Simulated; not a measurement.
# LuAl6 (built on the sites of a database entry of LaB6): following an unstable mode

Wanted: the energy along a soft mode of LuAl6 (built on the sites of a database entry of LaB6) and the structure at the end.

Program: an electronic-structure code. Level of theory: DFT PBEsol, scalar-relativistic, plane waves, PAW. Results are calculated unless marked as measured.

The structure was built from a prototype and need not be the compound's stable phase.

## (1) The starting structure

The structure is cubic, space group Pm-3m (No. 221). Conventional cell: a = 6.093 Å, b = 6.093 Å, c = 6.093 Å, α = 90.00°, β = 90.00°, γ = 90.00°. Nearest to Lu lie 24 Al at 4.47 Å. Nearest to Al lie 5 Al at 2.41 to 2.60 Å. Farther neighbours are not listed.

## (2) Response at finite wavevector

The cell comes from relaxations at this level that are not shown. Stability and thermal properties need the whole zone. Linear response on a 2×2×2 q mesh gives force constants as far as a supercell of that size would.

The input, input.yaml:

```yaml
crystal:
  lattice:
    - [6.0931991506, 0.0, 0.0]
    - [0.0, 6.0931991506, 0.0]
    - [0.0, 0.0, 6.0931991506]
  atoms:
    - { symbol: Lu, position: [0.0, 0.0, 0.0] }
    - { symbol: Al, position: [0.1977913975, 0.5, 0.5] }
    - { symbol: Al, position: [0.5, 0.1977913975, 0.5] }
    - { symbol: Al, position: [0.8022086025, 0.5, 0.5] }
    - { symbol: Al, position: [0.5, 0.8022086025, 0.5] }
    - { symbol: Al, position: [0.5, 0.5, 0.1977913975] }
    - { symbol: Al, position: [0.5, 0.5, 0.8022086025] }
kpoints:
  mp_grid: { grid: [6, 6, 6] }
hamiltonian:
  xc: pbesol
scf:
  occupations: { method: methfessel_paxton, width: 0.2 }
output:
  eigenvalues: true
phonons:
  method: dfpt
  qmesh: [2, 2, 2]
  temperatures: { t_max: 1000, t_step: 50 }
  qpath:
    path:
      - [[0.0, 0.0, 0.0], [0.0, 0.5, 0.0], [0.5, 0.5, 0.0], [0.0, 0.0, 0.0], [0.5, 0.5, 0.5], [0.0, 0.5, 0.0]]
      - [[0.5, 0.5, 0.5], [0.5, 0.5, 0.0]]
    npoints: 10
```

Run with:

```bash
$ dft run input.yaml --threads 8 --pin off --max-ram 14336MiB --backend cpu --events-out ev --progress --plain --runs-dir out
```

Numbers of over 12 decimals in the logs are rounded to 6 here.

Output:

```text
Engine: dft, aarch64-unknown-linux-gnu
Pseudopotentials: kind: paw
Pseudopotential: Lu, paw, valence charge 25, recommended cutoff 420 eV (normal), Lu.paw
Pseudopotential: Al, paw, valence charge 3, recommended cutoff 420 eV (normal), Al.paw
Functional definition: PBEsol
  exchange = pbesol_x
  correlation = pbesol_c
Crystal: 7 atoms, lattice volume = 226.223 Å³
Basis set: ecut = 420 eV, 4385 PW (Γ), exchange–correlation on 90×90×90 points (8 copies of the dense FFT grid, shifted against one another)
Bands: 29, of which v1, the nominal top of the filled ones, is band 22 counted from 1 (21 counted from 0)
Symmetry: 48 space group operations
k-points: 20 of 216
Non-local potential: Lu, projectors of the file, l = 0: 3, l = 1: 2, l = 2: 2, l = 3: 3
Non-local potential: Al, projectors of the file, l = 0: 2, l = 1: 2, l = 2: 1
PAW form: soft (Blöchl's): semilocal exchange-correlation on the pseudo side does not see the compensation charge
PAW frozen core: Lu, regenerated for the run's functional, and the local potential with it (the file was generated under x = pbe(κ = 0.804, μ = 0.219515), c = pbe(β = 0.066725))
PAW frozen core: Al, regenerated for the run's functional, and the local potential with it (the file was generated under x = pbe(κ = 0.804, μ = 0.219515), c = pbe(β = 0.066725))
PAW one-centre angular grid: Lu, 590 points (default); XC on 64 Gauss nodes
PAW one-centre angular grid: Al, 110 points (default); XC on 64 Gauss nodes
Initial density: superposition of atomic densities (neutral atoms: chi_scale 0, normalization atom), corrected by the library's trained network
Initial wavefunctions: pseudopotential atomic-orbital guess
Functional: x = pbesol(κ = 0.804, μ = 0.123457), c = pbesol(β = 0.046)
SCF iter   1: F=—  HF=-17752.760975 eV  |F-HF|=—  |Δ(HF+E_count)|=         —  Δρ=3.04e-3  dr2=3.59e-2  ethr=1.77e-3  ⟨swp⟩=7.2  Hψ=2752  notcnv=0
preconditioner: auto → Kerker (q_TF=auto, 2.069 Å⁻¹)  [metal: Δε(μ)=0.044 eV  Ē_g=6.320 eV  σ=0.200 eV  W_gap=0.18  n_scr=32 (ndim 8)  ℏωp=14.6 eV  f_vac=0.000  D(μ)=4.43/eV (n_scr^D=26)]
SCF iter   2: F=—  HF=-17752.755697 eV  |F-HF|=—  |Δ(HF+E_count)|=   5.28e-3  S|Δr|=    0.00e0  Δρ=1.82e-3  dr2=1.45e-2  ethr=8.35e-5  ⟨swp⟩=1.1  Hψ=743  notcnv=0
SCF iter   3: F=—  HF=-17752.751896 eV  |F-HF|=—  |Δ(HF+E_count)|=   3.80e-3  S|Δr|=    0.00e0  Δρ=3.13e-4  dr2=5.20e-4  ethr=3.37e-5  ⟨swp⟩=2.0  Hψ=909  notcnv=0
SCF iter   4: F=—  HF=-17752.751866 eV  |F-HF|=—  |Δ(HF+E_count)|=   3.06e-5  S|Δr|=    0.00e0  Δρ=1.67e-4  dr2=8.00e-5  ethr=1.21e-6  ⟨swp⟩=2.1  Hψ=917  notcnv=0
SCF iter   5: F=—  HF=-17752.751890 eV  |F-HF|=—  |Δ(HF+E_count)|=   2.42e-5  S|Δr|=    0.00e0  Δρ=1.04e-4  dr2=3.61e-5  ethr=1.86e-7  ⟨swp⟩=3.0  Hψ=1074  notcnv=0
SCF iter   6: F=—  HF=-17752.751867 eV  |F-HF|=—  |Δ(HF+E_count)|=   2.27e-5  S|Δr|=    0.00e0  Δρ=4.42e-5  dr2=1.89e-5  ethr=8.40e-8  ⟨swp⟩=2.4  Hψ=1014  notcnv=0
SCF iter   7: F=—  HF=-17752.751864 eV  |F-HF|=—  |Δ(HF+E_count)|=   3.05e-6  S|Δr|=    0.00e0  Δρ=1.25e-5  dr2=7.33e-7  ethr=4.40e-8  ⟨swp⟩=2.0  Hψ=647  notcnv=0
SCF iter   8: F=—  HF=-17752.751821 eV  |F-HF|=—  |Δ(HF+E_count)|=   4.31e-5  S|Δr|=    0.00e0  Δρ=3.72e-6  dr2=6.71e-8  ethr=1.71e-9  ⟨swp⟩=2.0  Hψ=975  notcnv=0
SCF iter   9: F=—  HF=-17752.751821 eV  |F-HF|=—  |Δ(HF+E_count)|=   1.37e-9  S|Δr|=    0.00e0  Δρ=8.20e-7  dr2=2.51e-9  ethr=1.56e-10  ⟨swp⟩=2.1  Hψ=937  notcnv=0
SCF iter  10: F=—  HF=-17752.751821 eV  |F-HF|=—  |Δ(HF+E_count)|=   1.13e-9  S|Δr|=    0.00e0  Δρ=2.16e-7  dr2=3.41e-10  ethr=5.83e-12  ⟨swp⟩=2.5  Hψ=1029  notcnv=0
SCF iter  11: F=—  HF=-17752.751821 eV  |F-HF|=—  |Δ(HF+E_count)|=  2.18e-11  S|Δr|=    0.00e0  Δρ=5.78e-8  dr2=1.76e-11  ethr=1.00e-12  ⟨swp⟩=2.2  Hψ=838  notcnv=0
SCF iter  12: F=-17752.751821 eV  HF=-17752.751821 eV  |F-HF|=7.28e-12  |Δ(HF+E_count)|=  7.28e-12  S|Δr|=    0.00e0  Δρ=1.40e-8  dr2=7.17e-13  ethr=1.00e-12  ⟨swp⟩=9.3  Hψ=2723  notcnv=0
SCF 1 converged in 12 iterations: F = -17752.751821 eV  dr2 = 7.17e-13
  greatest PAW one-centre occupation: 0.998 electrons in one spin orbital (limit 2), on the Lu atom at site 0 (counted from 0), in its partial waves of l = 0
phonons: the bands overlap, so this run is a metal and interpolates without the dipole-dipole term. If the crystal is really an insulator or semiconductor, its LO-TO splitting is missing
NSCF: frozen V_eff on 20 k-points
WARN: eigensolver did not converge (k=1): 1 band(s) unlocked after 20 sweeps at ethr=1.20e-12 eV (storage-precision floor; scheduled 1.00e-12 eV) (lowest unlocked band 28, counted from 0; max residual 4.21e-5 eV among the unlocked bands, 4.21e-5 eV over every band; other slots of this pass that fall short are told together in one closing line; warning suppressed until the next SCF loop or pass starts)
WARN: eigensolver did not converge in 5 slots of this pass, the one above among them; of largest residual over every band (k=6): 1 band(s) unlocked (lowest unlocked band 28, counted from 0; max residual 2.25e-3 eV among the unlocked bands, 2.25e-3 eV over every band); of lowest unlocked band (k=1): band 28
NSCF: frozen V_eff on 64 k-points
DFPT response loops at q = (0, 0, 0) (fractional): preconditioner auto → Kerker (q_TF=auto, 2.069 Å⁻¹) (partly filled bands, converged f_vac=0.000); β = 1.00, the filter's whole step (`scf.mixing.beta` (0.50) is not read by the response loops under this deck's `scf.mixing.preconditioner`; to damp them name `kerker` or `kerker_dos`, under which they read `scf.mixing.beta`, and type it under 1.00, their step now; both keys bind the ground state too); Broyden in place of MSR1
NSCF: frozen V_eff on 160 k-points
DFPT response loops at q = (0, 0, -0.5) (fractional): mixed as the last ones told, above
NSCF: frozen V_eff on 160 k-points
DFPT response loops at q = (0, -0.5, -0.5) (fractional): mixed as the last ones told, above
NSCF: frozen V_eff on 128 k-points
DFPT response loops at q = (-0.5, -0.5, -0.5) (fractional): mixed as the last ones told, above
SCF converged after 12 iterations
Stability not checked: this state was not tested for a lower state beside it, because cold or Methfessel-Paxton smearing, or corrected tetrahedra, fill the levels in a way that the test cannot read (fill_not_monotonic; see scf.lower_state_search)
Free energy (F): -17752.751821 eV
Harris-Foulkes:  -17752.751821 eV  (|F-HF|=7.28e-12)
Internal energy: -17752.750521 eV  (E = F + TS)
E sigma→0 (E₀):  -17752.751496 eV
Entropy (-TS):   -0.001301 eV (-0.186 meV/atom)
Fermi energy:    3.486044 eV
--- Per-component energies (eV) ---
  E_band       = -318.277084
  E_kinetic    = 531.621745
  E_local      = -9597.210054  (includes V_loc(G=0)·N_el)
  E_nonlocal   = 652.499752
  E_hartree    = 4090.290232
  E_xc         = -438.751732
  E_vxc        = -413.649459  (∫ρ·V_xc dr)
  E_paw        = -9985.181838  (= ΣΔE_a)
  E_vpaw       = 327.880486  (= ΣTr[D̂ρ^β])
  E_aug_tail   = 0.000019  (compensation charges beyond the density's cutoff)
  E_ewald      = -3007.325646
  E_core_change = 1.307002  (= ΣΔE_core)
  E_smearing   = -0.001301  (= −TS)
  E_closure    = 0.000000  (closes the sum)
  Σ components = -17752.751821   (vs F -17752.751821, Δ=0.00e0)
--- Band table (eV; the first three rows and the last of 20) ---
  k-point 0: bands = [... 18 lower, 3.2127, 3.5610, 3.5610, 3.5610, 4.4749, 4.4749, 5.0991, 5.0991, ... 3 higher]
  k-point 1: bands = [... 18 lower, 2.9207, 3.2454, 3.2454, 3.6282, 4.1014, 4.5337, 4.6992, 4.6992, ... 3 higher]
  k-point 2: bands = [... 18 lower, 2.4755, 2.7881, 2.7881, 3.6677, 3.8095, 4.4186, 4.4186, 4.6810, ... 3 higher]
  k-point 19: bands = [... 18 lower, 2.1855, 3.3969, 3.3969, 3.3969, 4.7445, 4.7445, 4.7445, 4.8355, ... 3 higher]
--- Phonons (Γ-DFPT): 3 representative perturbations + reference (Σ response iterations 9) ---
  ASR residual: 2.952e-5 → 0.000e0 eV/Å²; symmetrization residual: 1.605e-6 eV/Å²
  ASR residual per site (eV/Å²): 2.95e-5 1.51e-6 1.51e-6 1.51e-6 1.51e-6 1.51e-6 1.51e-6
  Γ frequencies (cm⁻¹): -84.42 -84.42 -84.42 -63.17 -63.17 -63.17 0.00 0.00 0.00 169.62 169.62 169.62 246.31 246.31 246.31 326.43 326.43 326.43 449.11 449.11 563.16
--- Phonons (arbitrary-q DFPT): 4 irreducible q on the 2×2×2 mesh ---
  q = [0.0000, 0.0000, 0.0000] (star 1, of the zone-centre solve; hermiticity 2.08e-7, symmetrization 5.14e-12): -84.42 -84.42 -84.42 -63.17 -63.17 -63.17 -0.00 0.00 0.00 169.62 169.62 169.62 246.31 246.31 246.31 326.43 326.43 326.43 449.11 449.11 563.16
  q = [0.0000, 0.0000, -0.5000] (star 3, 7 solved perturbations in 400 linear systems a pass and spin channel, the states on 80 of 216 k-point pairs; hermiticity 9.00e-7, symmetrization 5.67e-12): -88.73 -88.73 -84.37 -55.88 -55.88 -42.88 -42.88 -36.82 148.69 156.84 156.84 176.58 248.97 261.70 262.81 262.81 323.57 323.57 454.23 503.13 541.39
  q = [0.0000, -0.5000, -0.5000] (star 3, 7 solved perturbations in 400 linear systems a pass and spin channel, the states on 80 of 216 k-point pairs; hermiticity 1.29e-6, symmetrization 1.94e-12): -95.32 -88.41 -88.41 -63.38 -46.78 -46.78 -43.87 142.40 142.40 144.13 167.39 167.39 218.70 262.50 262.50 275.46 309.75 324.35 500.92 500.92 513.67
  q = [-0.5000, -0.5000, -0.5000] (star 1, 3 solved perturbations in 144 linear systems a pass and spin channel, the states on 64 of 216 k-point pairs; hermiticity 4.15e-7, symmetrization 1.28e-11): -93.52 -93.52 -93.52 -44.03 -44.03 -44.03 141.87 141.87 141.87 150.42 150.42 150.42 218.73 218.73 276.05 276.05 276.05 382.23 497.03 497.03 497.03
  sum rule: each row above includes the acoustic sum rule's correction from the zone centre's row sums; it moved no ω² by more than (0.21 cm⁻¹)²
  mesh force constants: q→R imaginary residual 6.35e-19; ASR residual 2.952e-5 → 0.000e0 eV/Å²; symmetrization residual 1.954e-14 eV/Å²
  interpolated dispersion: 62 rows × 21 modes
  density of states and harmonic sums: on the 10×10×10 q-mesh, interpolated from the force constants of a 2×2×2 supercell (no non-analytic term)
  largest difference from the sums on the solved wave vectors: F 1.87e-1 eV, S 2.50e-4 and C_V 6.61e-5 eV/K
  zero-point energy: 0.240747 eV/cell   skipped modes (ω ≤ 0): 383, of them read as no rigid motion or as one in doubt: 380 (6.771e0 modes/cell left out, lowest -95.32 cm⁻¹)   left out of the sums: 3.23e-1 of the cell's modes: C_V's classical limit lies that fraction below 3 k_B per atom; for a crystal, a wire or a layer, F and S can be off by more, and a phonons.interpolated_qmesh denser along its periods is the remedy for the sampling
```

Run time: 1.7 min. Hardware: 8 threads of Arm Neoverse V2, shared host; peak memory 1.8 GiB; 13 min of CPU time.

In the SCF lines HF is the Harris–Foulkes energy and dr2 the Hartree energy of the density residual, in eV; the loop may stop once dr2 is under the threshold and the program's other checks hold. Hψ counts applications of the Hamiltonian.

This step gave:

```
volume per atom                                         : 32.32 Å³
gap on the k-mesh                                       : 0 eV
sum-rule residual before enforcement                    : 2.95e-5 eV/Å²
lowest frequency on the path                            : -95.32 cm⁻¹
point group                                             : m-3m
highest frequency on the path or at a solved wavevector : 563.2 cm⁻¹
highest optical mode at the zone centre (no LO-TO term) : 563.2 cm⁻¹
lowest optical zone-centre mode                         : -84.42 cm⁻¹
lowest mode on the q mesh (acoustic modes at Γ apart)   : -95.32 cm⁻¹
```

Frequencies (cm⁻¹) solved at each irreducible wavevector; negative means imaginary. Frequencies by wavevector, by row:

```tsv
q in reciprocal lattice units	star	mode 1	mode 2	mode 3	mode 4	mode 19	mode 20	mode 21
0 0 0	1	-84.4	-84.4	-84.4	-63.2	449.1	449.1	563.2
0 0 -0.5	3	-88.7	-88.7	-84.4	-55.9	454.2	503.1	541.4
0 -0.5 -0.5	3	-95.3	-88.4	-88.4	-63.4	500.9	500.9	513.7
-0.5 -0.5 -0.5	1	-93.5	-93.5	-93.5	-44	497	497	497
```

Interpolated from a 2×2×2 q mesh. Phonon branches along the path, in cm⁻¹:

```tsv
point	branch 1	branch 2	branch 3	branch 4	branch 18	branch 19	branch 20	branch 21
Γ	-84	-84	-84	-63	326	449	449	563
halfway	-86	-86	-84	-61	325	452	475	555
X	-89	-89	-84	-56	324	454	503	541
halfway	-92	-89	-86	-60	324	473	502	533
M	-95	-88	-88	-63	324	501	501	514
halfway	-89	-87	-86	-60	325	468	481	548
Γ	-84	-84	-84	-63	326	449	449	563
halfway	-89	-89	-89	-46	345	481	481	539
R	-94	-94	-94	-44	382	497	497	497
halfway	-92	-91	-89	-45	351	481	500	524
X	-89	-89	-84	-56	324	454	503	541
jump to R	-94	-94	-94	-44	382	497	497	497
halfway	-94	-91	-91	-45	361	499	499	506
M	-95	-88	-88	-63	324	501	501	514
```

Symmetry leaves 4 wavevectors to solve. The lowest mode among them, the acoustic zeros apart, lies at q = (0, -0.5, -0.5) and is imaginary, 95.3i cm⁻¹, so the energy falls along it.

## (3) The mode frozen in, largest atomic shift 0 Å

The mode followed lies at q = (-0.5, -0.5, -0.5) with frequency 93.5i cm⁻¹ and is 3-fold degenerate, one of the unstable modes though not the softest. At small amplitude the distorted cell has space group no. 167 by a symmetry search on the positions. The undistorted cell that holds it gives the zero of energy on the same k mesh.

System of this step: LuAl6 (built on the sites of a database entry of LaB6). Symmetry: Pm-3m, No. 221, cubic system. The conventional cell has a = 6.093 Å, b = 6.093 Å, c = 6.093 Å, α = 90.00°, β = 90.00°, γ = 90.00°. Nearest to Lu lie 24 Al at 4.47 Å. Nearest to Al lie 5 Al at 2.41 to 2.60 Å. Farther neighbours are not listed.

The input, input.yaml:

```yaml
crystal:
  lattice:
    - [6.0931991506, 6.0931991506, 0.0]
    - [6.0931991506, 0.0, 6.0931991506]
    - [6.0931991506, 0.0, -6.0931991506]
  atoms:
    - { symbol: Lu, position: [0.0, 0.5, 0.5] }
    - { symbol: Lu, position: [0.0, 0.0, 0.0] }
    - { symbol: Al, position: [0.5, 0.0988956987, 0.5988956987] }
    - { symbol: Al, position: [0.5, 0.5988956987, 0.0988956987] }
    - { symbol: Al, position: [0.1977913975, 0.4011043013, 0.9011043013] }
    - { symbol: Al, position: [0.1977913975, 0.9011043013, 0.4011043013] }
    - { symbol: Al, position: [0.5, 0.4011043013, 0.9011043013] }
    - { symbol: Al, position: [0.5, 0.9011043013, 0.4011043013] }
    - { symbol: Al, position: [0.8022086025, 0.0988956987, 0.5988956987] }
    - { symbol: Al, position: [0.8022086025, 0.5988956987, 0.0988956987] }
    - { symbol: Al, position: [0.5, 0.0988956987, 0.9011043013] }
    - { symbol: Al, position: [0.5, 0.5988956987, 0.4011043013] }
    - { symbol: Al, position: [0.5, 0.4011043013, 0.5988956987] }
    - { symbol: Al, position: [0.5, 0.9011043013, 0.0988956987] }
kpoints:
  mp_grid: { grid: [6, 6, 6] }
hamiltonian:
  xc: pbesol
scf:
  occupations: { method: methfessel_paxton, width: 0.2 }
output:
  forces: true
  stress: true
  eigenvalues: true
```

Output:

```text
[...]
Crystal: 14 atoms, lattice volume = 452.445 Å³
Basis set: ecut = 420 eV, 8801 PW (Γ), exchange–correlation on 120×120×120 points (8 copies of the dense FFT grid, shifted against one another)
Bands: 57, of which v1, the nominal top of the filled ones, is band 43 counted from 1 (42 counted from 0)
Symmetry: 96 space group operations
[...]
k-points: 16 of 216
[...]
k-point 0: bands = [... 39 lower, 3.3950, 3.3950, 3.5623, 3.5623, 3.5623, 4.4873, 4.4873, 4.7579, ... 10 higher]
  k-point 1: bands = [... 39 lower, 3.0961, 3.1590, 3.3246, 3.3246, 3.6080, 4.3991, 4.3991, 4.7243, ... 10 higher]
  k-point 2: bands = [... 39 lower, 2.5462, 2.8114, 2.8114, 3.3528, 3.8678, 4.4462, 4.4462, 4.5675, ... 10 higher]
  k-point 15: bands = [... 39 lower, 2.9011, 3.1024, 3.2906, 3.3306, 3.5809, 3.9474, 4.3343, 4.3771, ... 10 higher]
[key lines of the parts left out:]
SCF converged after 8 iterations
Free energy (F): -35505.496482 eV
Fermi energy:    3.500018 eV
P = ⅓ Tr σ = 0.0860 GPa (0.860 kbar)
```

The job ended after 3.3 s (8 threads; peak memory 1.6 GiB; 23 s of CPU time).

Numbers from this step:

| Quantity | Value |
| --- | --- |
| pressure | 0.08598 GPa |
| energy from the undistorted cell | 0 meV/atom |

The run ends at a pressure of 0.09 GPa, with forces up to 0.011 eV/Å.

## (4) The mode frozen in, largest atomic shift 0.6 Å

The atoms are moved along the unstable eigenvector, the largest shift by 0.6 Å, with the cell fixed.

The input, input.yaml:

```yaml
crystal:
  lattice:
    - [6.0931991506, 6.0931991506, 0.0]
    - [6.0931991506, 0.0, 6.0931991506]
    - [6.0931991506, 0.0, -6.0931991506]
  atoms:
    - { symbol: Lu, position: [0.0, 0.5, 0.5] }
    - { symbol: Lu, position: [0.0, 0.0, 0.0] }
    - { symbol: Al, position: [0.5696291157, 0.029266583, 0.5988956987] }
    - { symbol: Al, position: [0.4303708843, 0.6685248145, 0.0988956987] }
    - { symbol: Al, position: [0.1977913975, 0.3314751855, 0.9011043013] }
    - { symbol: Al, position: [0.1977913975, 0.970733417, 0.4011043013] }
    - { symbol: Al, position: [0.4303708843, 0.470733417, 0.9011043013] }
    - { symbol: Al, position: [0.5696291157, 0.8314751855, 0.4011043013] }
    - { symbol: Al, position: [0.8022086025, 0.1685248145, 0.5988956987] }
    - { symbol: Al, position: [0.8022086025, 0.529266583, 0.0988956987] }
    - { symbol: Al, position: [0.5696291157, 0.0988956987, 0.9011043013] }
    - { symbol: Al, position: [0.4303708843, 0.5988956987, 0.4011043013] }
    - { symbol: Al, position: [0.4303708843, 0.4011043013, 0.5988956987] }
    - { symbol: Al, position: [0.5696291157, 0.9011043013, 0.0988956987] }
kpoints:
  mp_grid: { grid: [6, 6, 6] }
hamiltonian:
  xc: pbesol
scf:
  occupations: { method: methfessel_paxton, width: 0.2 }
output:
  forces: true
  stress: true
  eigenvalues: true
```

Output:

```text
[...]
Crystal: 14 atoms, lattice volume = 452.445 Å³
Basis set: ecut = 420 eV, 8801 PW (Γ), exchange–correlation on 120×120×120 points (8 copies of the dense FFT grid, shifted against one another)
Bands: 57, of which v1, the nominal top of the filled ones, is band 43 counted from 1 (42 counted from 0)
Symmetry: 12 space group operations
[...]
k-points: 32 of 216
[...]
k-point 0: bands = [... 39 lower, 3.4246, 3.4246, 3.4472, 3.5302, 3.8566, 4.5553, 4.5553, 4.7734, ... 10 higher]
  k-point 1: bands = [... 39 lower, 3.0987, 3.4191, 3.4421, 3.4421, 3.9487, 4.4322, 4.4322, 4.6877, ... 10 higher]
  k-point 2: bands = [... 39 lower, 2.5463, 3.0435, 3.0435, 3.4638, 4.2665, 4.3857, 4.3857, 4.5886, ... 10 higher]
  k-point 31: bands = [... 39 lower, 2.8368, 3.0890, 3.0890, 3.6742, 3.6742, 4.2461, 4.2461, 4.4768, ... 10 higher]
[key lines of the parts left out:]
SCF converged after 8 iterations
Free energy (F): -35506.385064 eV
Fermi energy:    3.642797 eV
P = ⅓ Tr σ = -3.3049 GPa (-33.049 kbar)
```

It took 5.8 s on 8 threads; peak memory 1.8 GiB.

This step gave:

```yaml
pressure: -3.305 GPa
energy_from_the_undistorted_cell: -63.38 meV/atom
```

The energy, extrapolated to zero smearing, is -63.38 meV/atom against the undistorted cell.

The run ends at a pressure of -3.30 GPa, with forces up to 1.1 eV/Å.

(Continued in part 2 of 3.)

[Logs are printed without paths, hosts, clocks, repeated set-up lines and the standing remarks that a program may print on its own settings, such as how far it seeks lower states.]

[Hosts, paths, dates, database ids (printed as entryN), source tags and the programs' standing remarks are cut or masked in the printed files.]
